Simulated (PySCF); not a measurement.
Gas-phase reaction: NH3 + 2 GaCl = GaCl2NH2 + GaH

Computed with PySCF and rigid-rotor harmonic-oscillator thermochemistry at 1 bar. † marks an energy on the PBE0/def2-TZVP geometry and frequencies; other levels use their own. 6-31G* has spherical d functions here. All species are closed-shell singlets. B3LYP is the form with VWN-RPA correlation. Ga: all electrons, no relativistic terms. GaCl2NH2, GaH: computed as isolated molecules; such fragments, hydroxides, amides, oligomers or adducts are transient or little studied in the gas. The harmonic model lacks anharmonicity and excited electronic states, which grow with temperature; levels with a mode under 35 cm⁻¹ are left out. Soft modes under 120 cm⁻¹ make the harmonic entropy rough for GaCl2NH2. Warning, point group unlike the PBE0 one: GaCl2NH2 (B3LYP/6-31G*).

ΔH° and ΔS° at 298 K: B3LYP/6-31G* 94 kJ, -131 J/K; BLYP/def2-TZVP† 108 kJ, -125 J/K; M06-2X/def2-TZVP† 37 kJ, -125 J/K; PBE/def2-TZVP† 77 kJ, -125 J/K.

Question: With the heat capacities included, give log10 K (1 bar) at 500, 1000, 1200, 1400, 1800 K from B3LYP/6-31G*, BLYP/def2-TZVP†, M06-2X/def2-TZVP†, PBE/def2-TZVP†.

Answer: 
```
T (K)  B3LYP/6-31G*  BLYP/def2-TZVP†  M06-2X/def2-TZVP†  PBE/def2-TZVP†
-----  ------------  ---------------  -----------------  --------------
500           -16.5            -17.7              -10.2           -14.5
1000          -11.3            -11.7               -8.0           -10.1
1200          -10.3            -10.6               -7.5            -9.3
1400           -9.6             -9.8               -7.2            -8.7
1800           -8.6             -8.7               -6.7            -7.8
```
